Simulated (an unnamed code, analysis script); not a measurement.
# Linear W chain, spacing 3.025 Å: magnetic anisotropy by several levels, part 2 of 2

Wanted: the easy axis, the anisotropy energy and the orbital moments of a linear W chain, spacing 3.025 Å, with the cost of each level.

unnamed code; LDA, PAW set soft_1 (files made for PBE).

So far, largest orbital moment of the d or f shell (μB): step 4 (moments along the chain, mesh 1×1×24) 0.0953; step 5 (direction across, x) 0.108.

## 6. Moments across, y, mesh 1×1×24

Level of this step: unnamed-code DFT on spinors with self-consistent spin-orbit coupling, moments typed along an axis; LDA, PAW set soft_1; PAW set soft_1 (unnamed code).

input.yaml reads:

```yaml
crystal:
  lattice:
    - [12.0, 0.0, 0.0]
    - [0.0, 12.0, 0.0]
    - [0.0, 0.0, 3.025]
  atoms:
    - { symbol: W, position: [0.5, 0.5, 0.0], spin: 2.96, spin_axis: [0.0, 1.0, 0.0] }
kpoints:
  mp_grid: { grid: [1, 1, 24] }
hamiltonian:
  xc: lda
  pseudopotentials: { kind: paw_fr, paw: { folder: soft_1 }, xc_functional: pbe }
scf:
  occupations: { method: fermi_dirac, width: 0.1 }
  max_iter: 120
  convergence: { dr2_threshold: 1.0e-08 }
  lower_state_search: "off"
basis:
  ecutwfc: 420.0
magnetization:
  noncollinear: true
  spin_orbit: true
output:
  hubbard: { sites: [{ species: W, l: d }] }
```

The run is started by

```console
$ dft run input.yaml --threads 2 --pin off --max-ram 4096MiB --backend cpu --events-out ev --progress --plain --runs-dir out
```

Numbers of over 12 decimals in the logs are rounded to 6 here.

The log of the run:

```text
[...]
Crystal: 1 atoms, lattice volume = 435.600 Å³
Basis set: ecut = 420 eV, 8475 PW (Γ)
Bands: 22, of which v1, the nominal top of the filled ones, is band 14 counted from 1 (13 counted from 0)
Symmetry: 4 space group operations + 4 with time reversal
[...]
k-points: 13 of 24
Projection manifold: j_resolved (fully-relativistic pseudo-atomic orbitals)
[...]
--- Occupation matrices: 1 shell (Löwdin-built; ε = 2.00e-2, provisional) ---
  W0 d_5D: site group D4h (4/mmm)
  W0 d_5D spinor Tr n = 4.5629  λ = 0.000 0.000 0.129 0.131 0.161 0.665 0.712 0.822 0.971 0.972  [2× x2-y2 0.50 E3/2g(1.00) | 2× yz 0.47 E1/2g(0.51) | z2 0.69 E1/2g(0.74) | xz 0.87 E1/2g(0.60) | yz 0.95 E1/2g(0.65) | z2 0.86 E1/2g(0.99) | 2× x2-y2 0.48 E3/2g(1.00)]
[...]
[key lines of the parts left out:]
SCF converged after 24 iterations
Magnetization: |M| = 3.8498 μB,  M = (-0.0000, +3.8498, -0.0000) μB
Free energy (F): -10146.181716 eV
Fermi energy:    -3.430689 eV
```

The job ended after 35 s (2 threads of Arm Neoverse V2, shared host; peak memory 0.95 GiB; 69 s of CPU time).

It ends ferromagnetic, with 2.70 μB on the largest site, -25.7 meV from the first direction. The orbital moment of W no. 1 has a size of 0.11 μB.

For the largest orbital moment of the d or f shell, step 4 gave 0.0953 μB; this run, with direction across, y, gives 0.108 μB (+13 %).

## 7. Moments along the chain, mesh 1×1×35

The anisotropy is a small difference of large sums over k, so the mesh is changed to 1×1×35.

Edit input.yaml of step 6 so:

```diff
@@ -6,5 +6,5 @@
   atoms:
-    - { symbol: W, position: [0.5, 0.5, 0.0], spin: 2.96, spin_axis: [0.0, 1.0, 0.0] }
+    - { symbol: W, position: [0.5, 0.5, 0.0], spin: 2.96, spin_axis: [0.0, 0.0, 1.0] }
 kpoints:
-  mp_grid: { grid: [1, 1, 24] }
+  mp_grid: { grid: [1, 1, 35] }
 hamiltonian:
```

The log of the run:

```text
[...]
Crystal: 1 atoms, lattice volume = 435.600 Å³
Basis set: ecut = 420 eV, 8475 PW (Γ)
Bands: 22, of which v1, the nominal top of the filled ones, is band 14 counted from 1 (13 counted from 0)
Symmetry: 8 space group operations + 8 with time reversal
[...]
k-points: 18 of 35
Projection manifold: j_resolved (fully-relativistic pseudo-atomic orbitals)
[...]
k-point 1: bands = [... 10 lower, -5.0244, -4.6502, -4.0888, -3.3366, -2.7058, -2.5624, -2.1508, -2.0491, ... 4 higher]
  k-point 2: bands = [... 10 lower, -4.9958, -4.6382, -4.0746, -3.3377, -2.7601, -2.7485, -2.2948, -2.0196, ... 4 higher]
  k-point 17: bands = [... 10 lower, -4.1920, -4.1887, -3.6289, -3.4385, -3.3738, -2.0150, -1.8313, -1.7060, ... 4 higher]
--- Occupation matrices: 1 shell (Löwdin-built; ε = 2.00e-2, provisional) ---
  W0 d_5D: site group D4h (4/mmm)
[...]
[key lines of the parts left out:]
SCF converged after 23 iterations
Magnetization: |M| = 3.8056 μB,  M = (+0.0000, +0.0000, +3.8056) μB
Free energy (F): -10146.156294 eV
Fermi energy:    -3.451517 eV
```

It took 46 s on 2 threads; peak memory 1 GiB.

It ends ferromagnetic, with 2.68 μB on the largest site. The orbital moment of W no. 1 has a size of 0.10 μB.

For the largest orbital moment of the d or f shell, step 4 gave 0.0953 μB; this run, with k-mesh 1×1×35, gives 0.100 μB (+5 %).

## 8. Force theorem on 1×1×35

The force theorem adds spin–orbit coupling to the states of one collinear run, with charge and longitudinal magnetisation frozen, and gives all directions at once.

input.yaml, the sections that differ from step 7:

```yaml
crystal:
  lattice:
    - [12.0, 0.0, 0.0]
    - [0.0, 12.0, 0.0]
    - [0.0, 0.0, 3.025]
  atoms:
    - { symbol: W, position: [0.5, 0.5, 0.0], spin: 2.96 }
magnetization:
  spin_polarized: true
hamiltonian:
  xc: lda
  pseudopotentials: { kind: paw, paw: { folder: soft_1 }, xc_functional: pbe }
output:
  eigenstates:
    nscf_kmesh: { grid: [1, 1, 35] }
    top_band: c200
    magnetocrystalline_anisotropy: { directions: [[0, 0, 1], [1, 0, 0], [0, 1, 0]] }
checkpoint:
  read: start
# kpoints, scf, basis: as in step 7
```

The log of the run:

```text
Warning: checkpoint.read: spin seed differs: saved <digest>, current <digest>; the loaded state replaces the seed-built initial guess (but the starting_ns of a DFT+U solve that opens without the state's occupation matrices), so the run may converge into the producing seed's basin, or, where the symmetry group that follows from this deck's starting moments and starting_ns does not hold the saved magnetisation, lose th [...]
[...]
Crystal: 1 atoms, lattice volume = 435.600 Å³
Basis set: ecut = 420 eV, 8475 PW (Γ)
Bands: 13, of which v1, the nominal top of the filled ones, is band 7 counted from 1 (6 counted from 0)
Symmetry: 16 space group operations
[...]
k-points: 18 of 35
[...]
SCF iter   1: F=—  HF=-10122.466171 eV  |F-HF|=—  |Δ(HF+E_count)|=         —  Δρ=3.76e-7 (↑3.76e-7 ↓2.32e-7)  dr2=1.53e-9  dr2_m=1.55e-10  M=4.203 μB ∫|m|=4.203 μB  β_m=0.30  ethr=6.72e-7  ⟨swp⟩=3.1  Hψ=4205  notcnv=0
eigensolver tolerance schedule: the retry pair's looser diagonalisation over-reported the residual by 61325.51 of it (diagonalisation noise at an unbounded share of the residual, at the tolerance the schedule requests for it); recorded, not acted on — ethr = c·dr2/N_el stays at c = 1.0e-1
[...]
SCF iter   2: F=—  HF=-10122.466244 eV  |F-HF|=—  |Δ(HF+E_count)|=   7.37e-5  Δρ=2.12e-7 (↑2.12e-7 ↓6.27e-8)  dr2=1.89e-10  dr2_m=5.22e-11  M=4.203 μB ∫|m|=4.203 μB  β_m=0.27  ethr=1.10e-11  ⟨swp⟩=8.0  Hψ=2121  notcnv=0
SCF iter   3: F=-10122.466244 eV  HF=-10122.466244 eV  |F-HF|=1.46e-11  |Δ(HF+E_count)|=  4.37e-11  Δρ=1.47e-7 (↑1.47e-7 ↓4.83e-8)  dr2=8.80e-11  dr2_m=2.68e-11  M=4.203 μB ∫|m|=4.203 μB  ethr=1.35e-12  ⟨swp⟩=1.0  Hψ=1211  notcnv=0
SCF 1 converged in 3 iterations: F = -10122.466244 eV  dr2 = 8.80e-11
[...]
NSCF: frozen V_eff on 18 k-points
Magnetocrystalline anisotropy: 0 of 18 k-points coupled
Magnetocrystalline anisotropy: 18 of 18 k-points coupled
SCF converged after 3 iterations
Magnetization: 4.2034 μB (9.1017 up, 4.8983 down)
Absolute magnetization: 4.2035 μB (∫|ρ↑−ρ↓|, with the PAW one-centre terms)
[...]
Per-site moments (μB) at R_I (Å): [(2.955914, 1.2478125)]
Free energy (F): -10122.466244 eV
[...]
Internal energy: -10122.388244 eV  (E = F + TS)
E sigma→0 (E₀):  -10122.427244 eV
Entropy (-TS):   -0.078001 eV (-78.001 meV/atom)
Fermi energy:    -3.446128 eV
[...]
--- Band table (eV; the first three rows and the last of 36) ---
  k-point 0 ↑: bands = [... 3 lower, -42.0607, -7.7812, -5.0512, -4.3391, -4.3390, -2.4510, -2.4510, -1.9411, ... 2 higher]
  k-point 1 ↑: bands = [... 3 lower, -42.0634, -7.7540, -5.0416, -4.3345, -4.3345, -2.5507, -2.5507, -1.8461, ... 2 higher]
  k-point 2 ↑: bands = [... 3 lower, -42.0715, -7.6727, -5.0128, -4.3210, -4.3210, -2.7538, -2.7538, -1.6560, ... 2 higher]
  k-point 17 ↓: bands = [... 3 lower, -40.4506, -3.5172, -3.5172, -1.8406, -1.2945, -1.2944, -0.5132, 2.8325, ... 2 higher]
```

Wall time 89 s (2 threads); peak memory 1.8 GiB.

magnetocrystalline_anisotropy.tsv:

```text
# direction_x	direction_y	direction_z	energy_mev	energy_tetrahedra_mev	beyond_first_order_mev	atom_0_mev	spread_mev	spread_tetrahedra_mev	orbital_0_along_direction_mub
# format = dft-magnetocrystalline-anisotropy/3
# nscf_kmesh_grid = 1 1 35
# nscf_kmesh_shift = 0 0 0
# n_bands = 207
# occupation_method = fermi_dirac
# smearing_width_ev = 0.1
# xc_rung = lda
# a1_ang = 12 0 0
# a2_ang = 0 12 0
# a3_ang = 0 0 3.025
# atom = 0 W 0.5 0.5 0
# kernel_functional = own
# kernel_scale = 1.15233
# goldstone_residual = 0.032048
# bands_end_over_fermi_ev = 35.5697
# easy_direction_run = 2
# easy_direction_tetrahedra = 2
0	0	1	0	0	10.7083	0	0	0	-0.118845
1	0	0	-33.0295	-37.5281	0.349863	-27.3552	1.36812	3.46521	-0.163843
0	1	0	-33.0295	-37.5281	0.349863	-27.3552	1.36812	3.46521	-0.163843
```

## 9. Moments along the chain, mesh 1×1×35, locked

The same with the directions locked, which keeps moments from canting off the axis.

input.yaml, the sections that differ from step 8:

```yaml
crystal:
  lattice:
    - [12.0, 0.0, 0.0]
    - [0.0, 12.0, 0.0]
    - [0.0, 0.0, 3.025]
  atoms:
    - { symbol: W, position: [0.5, 0.5, 0.0], spin: 2.96, spin_axis: [0.0, 0.0, 1.0] }
hamiltonian:
  xc: lda
  pseudopotentials: { kind: paw_fr, paw: { folder: soft_1 }, xc_functional: pbe }
magnetization:
  noncollinear: true
  spin_orbit: true
  spin_locking: { lock_directions: true }
output:
  hubbard: { sites: [{ species: W, l: d }] }
# kpoints, scf, basis: as in step 8
# checkpoint: removed
```

The log of the run:

```text
[...]
Crystal: 1 atoms, lattice volume = 435.600 Å³
Basis set: ecut = 420 eV, 8475 PW (Γ)
Bands: 22, of which v1, the nominal top of the filled ones, is band 14 counted from 1 (13 counted from 0)
Symmetry: 8 space group operations + 8 with time reversal
[...]
k-points: 18 of 35
Projection manifold: j_resolved (fully-relativistic pseudo-atomic orbitals)
[...]
k-point 1: bands = [... 10 lower, -5.0244, -4.6502, -4.0888, -3.3366, -2.7058, -2.5624, -2.1508, -2.0491, ... 4 higher]
  k-point 2: bands = [... 10 lower, -4.9958, -4.6382, -4.0746, -3.3377, -2.7601, -2.7485, -2.2948, -2.0196, ... 4 higher]
  k-point 17: bands = [... 10 lower, -4.1920, -4.1887, -3.6289, -3.4385, -3.3738, -2.0150, -1.8313, -1.7060, ... 4 higher]
--- Occupation matrices: 1 shell (Löwdin-built; ε = 2.00e-2, provisional) ---
  W0 d_5D: site group D4h (4/mmm)
[...]
[key lines of the parts left out:]
SCF converged after 18 iterations
Magnetization: |M| = 3.8056 μB,  M = (-0.0000, -0.0000, +3.8056) μB
Free energy (F): -10146.156294 eV
Fermi energy:    -3.451517 eV
```

Elapsed: 45 s, on 2 threads; peak memory 1 GiB.

It ends ferromagnetic, with 2.68 μB on the largest site. The orbital moment of W no. 1 has a size of 0.10 μB.

## 10. Moments along the chain, mesh 1×1×47

The anisotropy is a small difference of large sums over k, so the mesh is changed to 1×1×47.

Edit input.yaml of step 9 so:

```diff
@@ -8,3 +8,3 @@
 kpoints:
-  mp_grid: { grid: [1, 1, 35] }
+  mp_grid: { grid: [1, 1, 47] }
 hamiltonian:
@@ -22,3 +22,2 @@
   spin_orbit: true
-  spin_locking: { lock_directions: true }
 output:
```

The log of the run:

```text
[...]
Crystal: 1 atoms, lattice volume = 435.600 Å³
Basis set: ecut = 420 eV, 8475 PW (Γ)
Bands: 22, of which v1, the nominal top of the filled ones, is band 14 counted from 1 (13 counted from 0)
Symmetry: 8 space group operations + 8 with time reversal
[...]
k-points: 24 of 47
Projection manifold: j_resolved (fully-relativistic pseudo-atomic orbitals)
[...]
k-point 1: bands = [... 10 lower, -5.0285, -4.6517, -4.0906, -3.3372, -2.6993, -2.5165, -2.1129, -2.0973, ... 4 higher]
  k-point 2: bands = [... 10 lower, -5.0126, -4.6450, -4.0827, -3.3353, -2.7248, -2.6545, -2.2250, -2.0293, ... 4 higher]
  k-point 23: bands = [... 10 lower, -4.1904, -4.1881, -3.6289, -3.4375, -3.3746, -2.0102, -1.8300, -1.6942, ... 4 higher]
--- Occupation matrices: 1 shell (Löwdin-built; ε = 2.00e-2, provisional) ---
  W0 d_5D: site group D4h (4/mmm)
[...]
[key lines of the parts left out:]
SCF converged after 23 iterations
Magnetization: |M| = 3.8063 μB,  M = (-0.0000, +0.0000, +3.8063) μB
Free energy (F): -10146.156226 eV
Fermi energy:    -3.451024 eV
```

Wall time 63 s (2 threads); peak memory 1.1 GiB.

It ends ferromagnetic, with 2.68 μB on the largest site. The orbital moment of W no. 1 has a size of 0.10 μB.

Between step 4 and this run (k-mesh 1×1×47) the value for the largest orbital moment of the d or f shell moves from 0.0953 μB to 0.100 μB (+5 %).

## 11. Moments along the chain, mesh 1×1×62

The anisotropy is a small difference of large sums over k, so the mesh is changed to 1×1×62.

Edit input.yaml of step 10 so:

```diff
@@ -8,3 +8,3 @@
 kpoints:
-  mp_grid: { grid: [1, 1, 47] }
+  mp_grid: { grid: [1, 1, 62] }
 hamiltonian:
```

The log of the run:

```text
[...]
Crystal: 1 atoms, lattice volume = 435.600 Å³
Basis set: ecut = 420 eV, 8475 PW (Γ)
Bands: 22, of which v1, the nominal top of the filled ones, is band 14 counted from 1 (13 counted from 0)
Symmetry: 8 space group operations + 8 with time reversal
[...]
k-points: 32 of 62
Projection manifold: j_resolved (fully-relativistic pseudo-atomic orbitals)
[...]
k-point 1: bands = [... 10 lower, -5.0307, -4.6525, -4.0916, -3.3375, -2.6960, -2.4870, -2.1279, -2.0888, ... 4 higher]
  k-point 2: bands = [... 10 lower, -5.0216, -4.6486, -4.0870, -3.3358, -2.7093, -2.5862, -2.1701, -2.0345, ... 4 higher]
  k-point 31: bands = [... 10 lower, -4.1887, -4.1876, -3.6289, -3.4365, -3.3758, -2.0044, -1.8289, -1.6790, ... 4 higher]
--- Occupation matrices: 1 shell (Löwdin-built; ε = 2.00e-2, provisional) ---
  W0 d_5D: site group D4h (4/mmm)
[...]
[key lines of the parts left out:]
SCF converged after 23 iterations
Magnetization: |M| = 3.8068 μB,  M = (-0.0000, -0.0000, +3.8068) μB
Free energy (F): -10146.156221 eV
Fermi energy:    -3.450781 eV
```

It took 82 s on 2 threads; peak memory 1.2 GiB.

It ends ferromagnetic, with 2.68 μB on the largest site. The orbital moment of W no. 1 has a size of 0.100 μB.

The spin–orbit runs not shown (8) differ from those above in the direction alone.

## 12. Levels side by side

Directions (Cartesian, up to a sign that does not matter): along the chain = (0, 0, 1); across, x = (1, 0, 0); across, y = (0, 1, 0).

Energies by direction:

```csv
method,basis,mesh,smearing (eV),E along the chain (meV/cell),"E across, x (meV/cell)","E across, y (meV/cell)",cost of the runs that converged (core minutes)
self-consistent,PAW set soft_1,1x1x24,0.1,0,-25.73,-25.73,3.569
self-consistent,PAW set soft_1,1x1x35,0.1,0,-25.58,-25.58,4.59
force theorem,PAW set soft_1,1x1x35,0.1,0,-33.03,-33.03,2.9
"self-consistent, locked",PAW set soft_1,1x1x35,0.1,0,-25.58,-25.58,4.409
self-consistent,PAW set soft_1,1x1x47,0.1,0,-25.6,-25.6,6.253
self-consistent,PAW set soft_1,1x1x62,0.1,0,-25.6,-25.6,8.19
```

Atoms are numbered from 1 in the order of the input (the log counts from 0); those that repeat these sizes, with either sign, are left out. Spin and orbital moments of the d and f shells:

```csv
method,basis,mesh,direction,atom,shell spin along it (μB),orbital moment along it (μB)
self-consistent,PAW set soft_1,1x1x24,along the chain,W no. 1,3.438,-0.0953
self-consistent,PAW set soft_1,1x1x24,"across, x",W no. 1,3.456,-0.108
self-consistent,PAW set soft_1,1x1x24,"across, y",W no. 1,3.456,-0.108
self-consistent,PAW set soft_1,1x1x35,along the chain,W no. 1,3.426,-0.1003
self-consistent,PAW set soft_1,1x1x35,"across, x",W no. 1,3.442,-0.1111
self-consistent,PAW set soft_1,1x1x35,"across, y",W no. 1,3.442,-0.1111
"self-consistent, locked",PAW set soft_1,1x1x35,along the chain,W no. 1,3.426,-0.1003
"self-consistent, locked",PAW set soft_1,1x1x35,"across, x",W no. 1,3.442,-0.1111
"self-consistent, locked",PAW set soft_1,1x1x35,"across, y",W no. 1,3.442,-0.1111
self-consistent,PAW set soft_1,1x1x47,along the chain,W no. 1,3.427,-0.1001
self-consistent,PAW set soft_1,1x1x47,"across, x",W no. 1,3.443,-0.1109
self-consistent,PAW set soft_1,1x1x47,"across, y",W no. 1,3.443,-0.1109
self-consistent,PAW set soft_1,1x1x62,along the chain,W no. 1,3.427,-0.0999
self-consistent,PAW set soft_1,1x1x62,"across, x",W no. 1,3.443,-0.1108
self-consistent,PAW set soft_1,1x1x62,"across, y",W no. 1,3.443,-0.1108
```

## 13. Outcome

| Item | Value |
| --- | --- |
| easy direction among those tried, spin–orbit part | across, x and across, y (alike) |
| hardest less easiest direction, mesh 1x1x62 | 25.6 meV a cell of 1 atom |
| orbital moment of W no. 1 along its axis, moments across, x | -0.111 μB |

What this shows: The easy direction among those tried is across, x and across, y, by 25.6 meV a cell against the hardest one tried, on the mesh 1x1x62. All levels agree on the spin–orbit part's easy direction. E(across, x) − E(along the chain) runs from -33.0 to -25.6 meV over the levels, while their cost spans 2.9 to 8.2 core minutes. On the mesh 1x1x35 the force theorem gives 33.0 meV for E(along the chain) − E(across, x) where self-consistent runs give 25.6, at 0.63 times their cost. The size of the anisotropy is not settled between the levels. These are free energies at a smearing of 0.1 eV; extrapolated to zero smearing, E(along the chain) − E(across, x) on the finest mesh is 30.9 meV in place of 25.6. On W no. 1 the orbital moment's part along the typed axis, for moments across, x, is opposed to the spin, 3.2 % of it. Magnetic dipole terms are not in these energies. Point dipoles of the size of the site spins add 0.051 meV for «across, x» and 0.051 meV for «across, y» against «along the chain», which leaves the lowest direction as it is. All of this holds for the ferromagnetic order, the only one run; whether the real compound orders so is not tested. Energies are free energies at a smearing of 0.1 eV, and with partly filled levels differences shift, at times strongly, as the smearing goes to zero. The cell was taken as built, with atoms unrelaxed. In doubt: the program's search for lower states was switched off, so a lower magnetic state than those reached may exist.

[Logs and program files are shortened in this print: banners, set-up blocks, solver, clock and traceback lines can be left out without a mark of their own.]

[Logs are printed without paths, hosts, clocks, repeated set-up lines and the standing remarks that a program may print on its own settings, such as how far it seeks lower states.]

[Hosts, paths, dates, database ids (printed as entryN), source tags and the programs' standing remarks are cut or masked in the printed files.]
